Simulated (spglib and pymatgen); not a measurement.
```cif
data_Ag4Cl24Mo4Rb8
_chemical_formula_sum 'Rb8 Ag4 Mo4 Cl24'
_space_group_name_H-M_alt 'Fm-3m'
_space_group_IT_number 225
_space_group_name_Hall '-F 4 2 3'
_cell_length_a 10.41285
_cell_length_b 10.41285
_cell_length_c 10.41285
_cell_angle_alpha 90.000
_cell_angle_beta 90.000
_cell_angle_gamma 90.000
loop_
_atom_site_label
_atom_site_type_symbol
_atom_site_symmetry_multiplicity
_atom_site_Wyckoff_symbol
_atom_site_fract_x
_atom_site_fract_y
_atom_site_fract_z
_atom_site_occupancy
Rb1 Rb 8 c 0.25000 0.25000 0.25000 1
Ag1 Ag 4 b 0.50000 0.50000 0.50000 1
Mo1 Mo 4 a 0.00000 0.00000 0.00000 1
Cl1 Cl 24 e 0.00000 0.00000 0.23722 1
```

Question: Which lines does a powder of this crystal give with neutron radiation (λ = 1.5401 Å)?

Answer: Simulated powder pattern, neutron, λ = 1.5401 Å (kinematic, ideal powder, no thermal factors, coherent scattering alone; the 30 strongest lines at most, above 1 %, up to 2θ = 90°):

```json
[
 {"2θ (°)": "14.72", "d (Å)": "6.012", "I/Imax (%)": "2.8", "hkl": "(111)"},
 {"2θ (°)": "17.01", "d (Å)": "5.206", "I/Imax (%)": "17", "hkl": "(200)"},
 {"2θ (°)": "24.15", "d (Å)": "3.681", "I/Imax (%)": "3.6", "hkl": "(220)"},
 {"2θ (°)": "29.69", "d (Å)": "3.006", "I/Imax (%)": "84", "hkl": "(222)"},
 {"2θ (°)": "34.41", "d (Å)": "2.603", "I/Imax (%)": "97", "hkl": "(400)"},
 {"2θ (°)": "37.61", "d (Å)": "2.389", "I/Imax (%)": "2.2", "hkl": "(331)"},
 {"2θ (°)": "38.63", "d (Å)": "2.328", "I/Imax (%)": "13", "hkl": "(420)"},
 {"2θ (°)": "42.48", "d (Å)": "2.126", "I/Imax (%)": "2.0", "hkl": "(422)"},
 {"2θ (°)": "45.20", "d (Å)": "2.004", "I/Imax (%)": "6.3", "hkl": "(511)+(333)"},
 {"2θ (°)": "49.46", "d (Å)": "1.841", "I/Imax (%)": "100", "hkl": "(440)"},
 {"2θ (°)": "51.89", "d (Å)": "1.760", "I/Imax (%)": "1.5", "hkl": "(531)"},
 {"2θ (°)": "52.68", "d (Å)": "1.735", "I/Imax (%)": "9.3", "hkl": "(442)+(600)"},
 {"2θ (°)": "55.77", "d (Å)": "1.646", "I/Imax (%)": "2.5", "hkl": "(620)"},
 {"2θ (°)": "58.75", "d (Å)": "1.570", "I/Imax (%)": "71", "hkl": "(622)"},
 {"2θ (°)": "61.64", "d (Å)": "1.503", "I/Imax (%)": "46", "hkl": "(444)"},
 {"2θ (°)": "63.76", "d (Å)": "1.458", "I/Imax (%)": "6.7", "hkl": "(551)+(711)"},
 {"2θ (°)": "64.45", "d (Å)": "1.444", "I/Imax (%)": "6.9", "hkl": "(640)"},
 {"2θ (°)": "67.20", "d (Å)": "1.391", "I/Imax (%)": "3.1", "hkl": "(642)"},
 {"2θ (°)": "69.23", "d (Å)": "1.356", "I/Imax (%)": "7.7", "hkl": "(731)+(553)"},
 {"2θ (°)": "72.54", "d (Å)": "1.302", "I/Imax (%)": "27", "hkl": "(800)"},
 {"2θ (°)": "74.50", "d (Å)": "1.272", "I/Imax (%)": "5.5", "hkl": "(733)"},
 {"2θ (°)": "75.15", "d (Å)": "1.263", "I/Imax (%)": "8.2", "hkl": "(644)+(820)"},
 {"2θ (°)": "77.73", "d (Å)": "1.227", "I/Imax (%)": "1.4", "hkl": "(660)+(822)"},
 {"2θ (°)": "79.65", "d (Å)": "1.202", "I/Imax (%)": "2.7", "hkl": "(555)+(751)"},
 {"2θ (°)": "80.29", "d (Å)": "1.194", "I/Imax (%)": "44", "hkl": "(662)"},
 {"2θ (°)": "82.82", "d (Å)": "1.164", "I/Imax (%)": "90", "hkl": "(840)"},
 {"2θ (°)": "84.71", "d (Å)": "1.143", "I/Imax (%)": "5.0", "hkl": "(911)+(753)"},
 {"2θ (°)": "85.34", "d (Å)": "1.136", "I/Imax (%)": "4.7", "hkl": "(842)"},
 {"2θ (°)": "87.85", "d (Å)": "1.110", "I/Imax (%)": "1.7", "hkl": "(664)"},
 {"2θ (°)": "89.73", "d (Å)": "1.092", "I/Imax (%)": "2.9", "hkl": "(931)"}
]
```

The structure is the DFT-relaxed one (GGA, GGA+U or r2SCAN) of Materials Project entry mp-1110796. (spglib and pymatgen; tolerance 0.01 Å.)
